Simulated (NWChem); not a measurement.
Molecule: C2H4BF2N; SMILES of its parts CC#N.FBF

```xyz
10

B      0.0006     1.3405     0.4166
H     -0.0005     1.3531     1.6378
F      1.1491     1.7385    -0.1939
F     -1.1398     1.7567    -0.1963
C      0.0016    -2.9614    -0.1119
C     -0.0062    -1.5202     0.0159
N     -0.0101    -0.3753     0.1149
H     -0.8925    -3.2908    -0.6602
H      0.0057    -3.4245     0.8853
H      0.8989    -3.2792    -0.6619
```
Atoms are numbered in this order, from 1.

Results from NWChem. Pople sets run with spherical d functions. STO-3G and 3-21G are far too small for this property and stand as cheap habits. All runs use the structure optimised with PBE0/def2-SVP. Vertical excitations in the gas phase; the lowest state need not have the same character in each row.

| level | basis functions | lowest excitation, singlet (eV) | oscillator strength of that lowest state | lowest state with f > 0.02, singlet (eV) | oscillator strength of that bright state | orbital gap (eV) | relative time |
|---|---|---|---|---|---|---|---|
| PBE/3-21G, TDA | 62 | 4.62 | 0.000 | 4.81 | 0.036 | 4.55 | 1 |
| PBE/6-31G*, TDA | 92 | 4.82 | 0.000 | 5.01 | 0.043 | 4.76 | 2 |
| PBE/6-31+G*, TDA | 116 | 5.06 | 0.000 | 5.21 | 0.044 | 4.99 | 5 |
| PBE/def2-SVP, TDA | 104 | 4.79 | 0.000 | 4.98 | 0.047 | 4.72 | 3 |

Relative times are rough (shared machine, one core).
